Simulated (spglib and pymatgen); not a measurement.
Simulated powder pattern, Cu Kα1, λ = 1.54056 Å (kinematic, ideal powder, no thermal factors, no anomalous dispersion; the 14 strongest lines at most, above 1 %, up to 2θ = 90°):

```
2θ (°)  I/Imax (%)
------  ----------
18.69           35
18.83           38
19.15           23
23.90          100
25.69           74
26.70           72
27.27           71
27.58           72
29.58           55
30.02           22
37.89           40
38.19           27
38.87           40
42.49           25
```

### Question
Which structure gives this pattern?
(A) Tl2Ge2Se5, C2/c (No. 15), a = 15.8362 Å, b = 15.7616 Å, c = 9.1260 Å, α = γ = 90.00°, β = 106.83°
(B) Tl2CoF4, I4/mmm (No. 139), a = b = 4.1879 Å, c = 14.0496 Å, α = β = γ = 90.00°
(C) TlGeF3, P1 (No. 1), a = 4.7204 Å, b = 4.7318 Å, c = 4.8598 Å, α = 101.86°, β = 93.83°, γ = 90.37°
(D) Tl2Ge2S5, C2/c (No. 15), a = 15.1991 Å, b = 15.1881 Å, c = 8.8762 Å, α = γ = 90.00°, β = 106.62°

### Answer
C, TlGeF3, P1 (No. 1), a = 4.7204 Å, b = 4.7318 Å, c = 4.8598 Å, α = 101.86°, β = 93.83°, γ = 90.37°

Other candidates: Tl2CoF4, DFT-relaxed, Materials Project mp-1206757; Tl2Ge2S5, DFT-relaxed, Materials Project mp-12307; Tl2Ge2Se5, DFT-relaxed, Materials Project mp-540818.

Structure: Materials Project mp-998712, relaxed with DFT. Worked out with spglib and pymatgen to 0.01 Å.
